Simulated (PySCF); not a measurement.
Gas-phase reaction: 3 ZrCl4.H2O + O3 ⇌ 3 ZrCl2(OH)2 + 3 Cl2

Method: PySCF energies (xtb for GFN2) plus ideal-gas RRHO corrections (1 bar). † marks an energy on the PBE0/def2-TZVP geometry and frequencies; other levels use their own. MP2 and CCSD(T) freeze the core. All species are closed-shell singlets. Zr: scalar-relativistic def2 core potential, no spin-orbit coupling. Adducts (ZrCl4.H2O) have no counterpoise correction, and HF, PBE, BLYP, B3LYP and PBE0 lack dispersion. ZrCl4.H2O, ZrCl2(OH)2: computed as isolated molecules; such fragments, hydroxides, amides, oligomers or adducts are transient or little studied in the gas. MP2 isn't extrapolated to the basis-set limit. CCSD(T) isn't extrapolated to the basis-set limit. Strong static correlation: O3. Warning, large T1 diagnostic: O3 (CCSD(T)/def2-SVP†).

GFN2-xTB gives ΔH°(298 K) = 236 kJ.

Task: What do r2SCAN/def2-TZVP†, MP2/def2-SVP†, CCSD(T)/def2-SVP† give?

Result: r2SCAN/def2-TZVP†: 10 kJ; MP2/def2-SVP†: 104 kJ; CCSD(T)/def2-SVP†: 63 kJ. For scale, ΔH°(298 K) is 236 kJ at this level, -68 kJ at ωB97M-V/def2-TZVP†, and runs from -211 to 236 kJ over the 17 levels computed († marks an energy on the PBE0/def2-TZVP geometry).
